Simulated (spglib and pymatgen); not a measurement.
A powder of Ho$_{2}$MgSe$_{4}$ is cubic.

Simulated powder pattern, Cu Kα, λ = 1.54184 Å (kinematic, ideal powder, no thermal factors, no anomalous dispersion; the 18 strongest lines at most, above 1 %, up to 2θ = 90°):

| 2θ (°) | I/Imax (%) |
|---|---|
| 13.25 | 63 |
| 25.52 | 53 |
| 30.89 | 100 |
| 33.74 | 12 |
| 40.48 | 27 |
| 44.25 | 87 |
| 46.40 | 18 |
| 51.78 | 7.9 |
| 54.94 | 26 |
| 56.78 | 10 |
| 61.52 | 13 |
| 64.37 | 14 |
| 70.43 | 8.3 |
| 73.10 | 33 |
| 74.69 | 5.9 |
| 78.87 | 6.6 |
| 81.44 | 29 |
| 87.06 | 7.8 |

**Question.** Index the lines and give the lattice centring and cell parameters.

**Answer.** With 1/d² = (h² + k² + l²)/a², the values of sin²θ stand in the ratios 3 : 11 : 16 : 19 : 27 : 32 : 35 : 43 : 48 : 51 : 59 : 64 : 75 : 80 : 83 : 91 : 96 : 107. Centring F, a = b = c = 11.5781 Å, α = β = γ = 90.00°. Lines: 13.25° (111), 25.52° (311), 30.89° (400), 33.74° (331), 40.48° (511)+(333), 44.25° (440), 46.40° (531), 51.78° (533), 54.94° (444), 56.78° (551)+(711), 61.52° (553)+(731), 64.37° (800), 70.43° (751)+(555), 73.10° (840), 74.69° (911)+(753), 78.87° (931), 81.44° (844), 87.06° (951)+(773). The structure behind the pattern has space group Fd-3m, origin choice 1 (No. 227); the lines alone need not fix it.

The structure is the DFT-relaxed one (GGA, GGA+U or r2SCAN) of Materials Project entry mp-1103791. Analysis: spglib and pymatgen, 0.01 Å.
